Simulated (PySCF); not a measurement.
Gas-phase reaction: 2 BI₃ + 2 F ⇌ 3 I₂ + 2 BF

Computed with PySCF and rigid-rotor harmonic-oscillator thermochemistry at 1 bar. † marks an energy on the PBE0/def2-TZVP geometry and frequencies; other levels use their own. CCSD(T) freezes the core. Open shells (unrestricted): F (multiplicity 2, electronic degeneracy 6); the rest are closed-shell singlets. Spin-orbit splitting is ignored; it lowers the true energy and changes the entropy of F. I: scalar-relativistic def2 core potential, no spin-orbit coupling. CCSD(T) isn't extrapolated to the basis-set limit; its ΔH°(298 K) is -130.8 kJ in def2-SVP and -162.9 kJ in def2-TZVPP. The harmonic model lacks anharmonicity and excited electronic states, which grow with temperature; levels with a mode under 35 cm⁻¹ are left out. Soft modes under 120 cm⁻¹ make the harmonic entropy rough for BI₃.

ΔH° and ΔS° at 298 K: BLYP/def2-TZVP† -298 kJ, 161 J/K; CCSD(T)/def2-SVP† -131 kJ, 161 J/K; PBE/def2-SVP -178 kJ, 162 J/K; PBE/def2-TZVP† -207 kJ, 161 J/K; PBE0/def2-QZVP† -169 kJ, 161 J/K.

Question: With the heat capacities included, give log10 K (1 bar) at 800, 1600, 1800, 2000, 2500 K from BLYP/def2-TZVP†, CCSD(T)/def2-SVP†, PBE/def2-SVP, PBE/def2-TZVP†, PBE0/def2-QZVP†.

Answer: 
```
T (K)  BLYP/def2-TZVP†  CCSD(T)/def2-SVP†  PBE/def2-SVP  PBE/def2-TZVP†  PBE0/def2-QZVP†
-----  ---------------  -----------------  ------------  --------------  ---------------
800               27.5               16.6          19.7            21.6             19.1
1600              17.2               11.8          13.3            14.2             13.0
1800              16.0               11.2          12.6            13.4             12.3
2000              15.1               10.7          12.0            12.7             11.7
2500              13.3                9.8          10.8            11.4             10.6
```
